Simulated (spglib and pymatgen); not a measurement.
Space group C2 (No. 5); a = 9.320 Å, b = 4.959 Å, c = 8.432 Å, α = 90.00°, β = 91.78°, γ = 90.00°

```csv
atom,site,symmetry,x,y,z
Ba,2b,2,0.5000,0.7220,0.5000
Co,4c,1,0.1679,0.6678,0.1472
H,4c,1,0.0595,0.2898,0.9334
P,4c,1,0.3446,0.2343,0.2370
O,2a,2,0.0000,0.4045,0.0000
O,4c,1,0.3151,0.3584,0.0672
O,4c,1,0.0050,0.7857,0.2888
O,4c,1,0.2434,0.3935,0.3448
O,4c,1,0.1796,0.4259,0.7552
```

Problem. Decompose the zone-centre vibrations into irreducible representations and say which are IR or Raman active.

Solution. Point group 2, 16 atoms in the primitive cell, 48 modes. Γ = 23A + 25B. Acoustic: A + 2B. IR active: 22A + 23B. Raman active: 22A + 23B. Silent: none. (Labels as in phonopy's character tables, standard setting.)

Structure: Materials Project mp-644003, relaxed with DFT. (spglib and pymatgen; tolerance 0.01 Å.)
